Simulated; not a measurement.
Relaxations of different proposals for one formula. [Al(Me)2(OSiH3)]+. Multiplicity 2 throughout.

Start A:

```xyz
14

Al     0.0952     0.4984     0.2846
C      1.6201     1.6571    -0.2749
H      2.5731     1.1185    -0.2499
H      1.7303     2.5280     0.3763
H      1.5032     2.0232    -1.2986
C     -1.1529     0.7764     1.8172
H     -1.6938     1.7220     1.7144
H     -0.6350     0.8055     2.7789
H     -1.8981    -0.0197     1.8984
O     -0.1708    -0.8966    -0.6241
Si    -0.4377    -2.2769    -1.4420
H     -1.6799    -2.8570    -0.9254
H      0.7065    -3.1555    -1.1988
H     -0.5605    -1.9233    -2.8564
```
Charge +1, spin multiplicity 2.

Calculation: PBE/def2-TZVP, unrestricted as run.

```csv
,start,first stationary point,final structure,"point group; torsions C2-Al1-C6-H7, C6-Al1-C2-H3 (°)",ΔE (kcal/mol)
A,"torsions set: C2-Al1-C6-H7 = 60 deg, C6-Al1-C2-H3 = 120 deg",very flat minimum,same bonds,"C1; 58, 121",0.0
B,"torsions set: C2-Al1-C6-H7 = 180 deg, C6-Al1-C2-H3 = 180 deg","probably a shallow saddle point (C1; mode on H; against the end: another conformation, C–Al–C–H torsions 58/61/179° against 12/48/72/109/133/169°)",same bonds,"C1; -169, -133",0.0
C,"torsions set: C2-Al1-C6-H7 = 60 deg, C6-Al1-C2-H3 = 180 deg","probably a shallow saddle point (C1; mode on H; against the end: another conformation, H–C–Al–O torsions 1/2/118/119/122° against 28/32/87/91/149/153°)",same bonds,"C1; 31, 148",0.0
D,flat 2D drawing taken as the geometry,very flat minimum,same bonds,"C1; 126, -69",0.0
E,reference geometry (rough parent molecule geometry),very flat minimum,same bonds,"C1; -173, 112",0.0
```

A symmetric start tends to keep its symmetry and may stop on a saddle point; such points were followed down their imaginary modes. ΔE is the electronic energy of the final structure above the lowest one found. Bonds are judged by distance (1.2 times the sum of covalent radii, 1.32 for bridging hydrogen, 1.5 where pieces are held stiffly; atoms across a flat four-ring of two O, N, S or halogen bridges, and doubly bridged s-block atoms, are not joined). An optimiser finds the nearest stationary point, so a lower structure may exist.
D: The run left the plane of its flat start without a push: numerical noise or an electronic solution of lower symmetry broke it.
